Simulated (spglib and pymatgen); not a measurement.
NdCoSi$_{2}$: one structure

```cif
data_Co4Nd4Si8
_chemical_formula_sum 'Nd4 Co4 Si8'
_space_group_name_H-M_alt 'Cmcm'
_space_group_IT_number 63
_space_group_name_Hall '-C 2c 2'
_cell_length_a 4.15743
_cell_length_b 16.31363
_cell_length_c 4.04126
_cell_angle_alpha 90.000
_cell_angle_beta 90.000
_cell_angle_gamma 90.000
loop_
_atom_site_label
_atom_site_type_symbol
_atom_site_symmetry_multiplicity
_atom_site_Wyckoff_symbol
_atom_site_fract_x
_atom_site_fract_y
_atom_site_fract_z
_atom_site_occupancy
Nd1 Nd 4 c 0.00000 0.10765 0.75000 1
Co1 Co 4 c 0.00000 0.68178 0.25000 1
Si1 Si 4 c 0.00000 0.25010 0.25000 1
Si2 Si 4 c 0.00000 0.54414 0.25000 1
```

**Question.** List the strongest reflections for neutron radiation (λ = 1.5401 Å).

**Answer.** Simulated powder pattern, neutron, λ = 1.5401 Å (kinematic, ideal powder, no thermal factors, coherent scattering alone; the 30 strongest lines at most, above 1 %, up to 2θ = 90°):

```
2θ (°)  I/Imax (%)             hkl
------  ----------  --------------
24.56          6.5           (021)
26.97          6.6           (130)
31.32           11           (111)
32.90          7.9           (060)
34.92           30           (150)
35.05          100           (131)
39.92           29           (061)
41.64          4.3           (151)
43.49           32           (200)
44.80           31           (002)
50.05           15           (081)
55.22           20           (190)
55.59          6.3           (260)
56.69          6.1           (062)
58.03           25           (152)
60.14          5.6           (191)
60.49           29           (261)
64.21           34           (202)
68.42           18           (281)
71.36           23        (1 11 1)
73.74           26  (192)+(2 10 0)
74.06          8.4           (262)
74.27          8.8           (350)
74.35           30           (331)
76.25           29           (133)
79.28           10           (063)
82.73           11        (0 14 0)
86.49          6.9           (083)
88.77           11           (390)
89.36          4.8        (2 12 1)
```

The structure is the DFT-relaxed one (GGA, GGA+U or r2SCAN) of Materials Project entry mp-5170. (spglib and pymatgen; tolerance 0.01 Å.)
